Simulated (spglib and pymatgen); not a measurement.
**Tm$_{2}$CuTe$_{2}$(SO$_{7}$)$_{2}$: one structure**

This cell was written in a non-standard basis with a shifted origin.

```
Tm2CuTe2(SO7)2
1.0
   -0.76206    -6.60710    -4.27525
   -9.46649   -12.40510    -1.60252
    2.87002    -0.20656    -7.79306
Cu O S Te Tm
1 14 2 2 2
Direct
  0.30520   0.33319   0.42323
  0.90550   0.06269   0.90423
  0.71530   0.08419   0.33503
  0.35510   0.47129   0.82433
  0.89510   0.58219   0.51143
  0.95840   0.78249   0.58383
  0.84620   0.08689   0.56953
  0.70490   0.60369   0.94223
  0.65200   0.88389   0.26263
  0.90810   0.19099   0.21693
  0.13970   0.15779   0.83873
  0.25530   0.19509   0.02213
  0.70230   0.47539   0.62953
  0.47070   0.50859   0.00773
  0.76420   0.57949   0.27693
  0.31490   0.07969   0.91813
  0.29550   0.58669   0.92833
  0.20700   0.82349   0.75733
  0.40340   0.84289   0.08913
  0.67950   0.26049   0.86933
  0.93090   0.40589   0.97713
```

**Question.** What is the symmetry of this crystal? Give space group, standard cell and sites.

**Answer.** Triclinic, point group -1, Pearson symbol aP21; the primitive cell holds 21 atoms. Sites, in one of the equivalent choices of origin:

Space group P-1 (No. 2); a = 5.1775 Å, b = 7.9065 Å, c = 8.1568 Å, α = 62.26°, β = 74.07°, γ = 85.10°

```tsv
atom	site	symmetry	x	y	z
Tm	2i	1	0.0727	0.2523	0.0188
Cu	1b	-1	0.0000	0.0000	0.5000
Te	2i	1	0.5097	0.2738	0.3438
S	2i	1	0.2535	0.7489	0.2484
O	2i	1	0.1381	0.5891	0.2370
O	2i	1	0.1422	0.7456	0.4359
O	2i	1	0.5507	0.7369	0.2113
O	2i	1	0.1754	0.9254	0.0909
O	2i	1	0.7537	0.4410	0.1074
O	2i	1	0.2705	0.1892	0.2515
O	2i	1	0.7510	0.0729	0.3392
```

Coordinates from mp-1190351 of the Materials Project (computed, not measured). (spglib and pymatgen; tolerance 0.01 Å.)
